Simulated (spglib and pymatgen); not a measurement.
```cif
data_As3Co3Ni3
_chemical_formula_sum 'Co3 Ni3 As3'
_space_group_name_H-M_alt 'P-62m'
_space_group_IT_number 189
_space_group_name_Hall 'P -6 -2'
_cell_length_a 6.09603
_cell_length_b 6.09603
_cell_length_c 3.40448
_cell_angle_alpha 90.000
_cell_angle_beta 90.000
_cell_angle_gamma 120.000
loop_
_atom_site_label
_atom_site_type_symbol
_atom_site_symmetry_multiplicity
_atom_site_Wyckoff_symbol
_atom_site_fract_x
_atom_site_fract_y
_atom_site_fract_z
_atom_site_occupancy
Co1 Co 3 g 0.39096 0.39096 0.50000 1
Ni1 Ni 3 f 0.00000 0.26163 0.00000 1
As1 As 2 c 0.33333 0.66667 0.00000 1
As2 As 1 b 0.00000 0.00000 0.50000 1
```

Task: How many optical modes are there at Γ, of which symmetry, and which show in IR and Raman spectra?

Result: Point group -6m2, 9 atoms in the primitive cell, 27 modes. Γ = 2A1' + 2A2' + 7E' + A1'' + 4A2'' + 2E''. Acoustic: E' + A2''. IR active: 6E' + 3A2''. Raman active: 2A1' + 6E' + 2E''. Silent: 2A2' + A1''. (Labels as in phonopy's character tables, standard setting.)

The structure is the DFT-relaxed one (GGA, GGA+U or r2SCAN) of Materials Project entry mp-1079542. (spglib and pymatgen; tolerance 0.01 Å.)
